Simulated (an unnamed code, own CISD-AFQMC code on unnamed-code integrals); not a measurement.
H3GeN, SMILES `[NH2][GeH]` (lower singlet) (charge 0, multiplicity 1). This singlet lies 1.86 eV below the relaxed triplet at the level frozen-core CCSD(T)/cc-pVTZ // PBE0-D3(BJ)/def2-TZVP (unnamed code).

Cartesian coordinates (Å):
SMILES: [NH2][GeH]
```xyz
5

N     -0.6032    -0.0351     0.0048
Ge     1.0029    -0.8626     0.1833
H     -1.4725    -0.5341     0.1053
H     -0.7410     0.9416    -0.1991
H      1.8138     0.4903    -0.0944
```
Charge 0, spin multiplicity 1.

Frozen-core energies in cc-pVDZ from the unnamed code at a geometry from PBE0-D3(BJ)/def2-TZVP; the HF reference has <S^2> = 0.00 and the T1 diagnostic is 0.015.

| level | energy (Ha) | difference from CCSDT(Q) (mHa) |
|---|---|---|
| HF | -2131.52064 | 314.74 |
| MP2 | -2131.79746 | 37.92 |
| CCSD | -2131.82457 | 10.81 |
| CCSD(T) | -2131.83394 | 1.44 |
| CCSDT | -2131.83457 | 0.81 |
| phaseless AFQMC, CISD trial (own CISD-AFQMC code on the unnamed code integrals; ±0.31 mHa) | -2131.83500 | 0.38 |
| CCSDT(Q) | -2131.83538 | 0.00 |
